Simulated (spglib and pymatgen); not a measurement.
Input:

```
Tb3Pm
1.0
    7.30837     0.00000     0.00000
   -3.65418     6.32923     0.00000
    0.00000     0.00000     5.84627
Tb Pm
6 2
Direct
  0.16516   0.33033   0.25000
  0.83484   0.66967   0.75000
  0.83484   0.16516   0.75000
  0.16516   0.83484   0.25000
  0.66967   0.83484   0.25000
  0.33033   0.16516   0.75000
  0.33333   0.66667   0.75000
  0.66667   0.33333   0.25000
```

Find the space group, the conventional cell and the occupied Wyckoff positions.

Hexagonal, point group 6/mmm, Pearson symbol hP8; the primitive cell holds 8 atoms. Sites, in one of the equivalent choices of origin:

Space group P6₃/mmc (No. 194); a = 7.3084 Å, b = 7.3084 Å, c = 5.8463 Å, α = 90.00°, β = 90.00°, γ = 120.00°

| atom | site | symmetry | x | y | z |
|---|---|---|---|---|---|
| Tb | 6h | mm2 | 0.1652 | 0.3303 | 0.2500 |
| Pm | 2d | -6m2 | 0.6667 | 0.3333 | 0.2500 |

Coordinates from mp-1187308 of the Materials Project (computed, not measured). By spglib and pymatgen, symprec 0.01 Å.
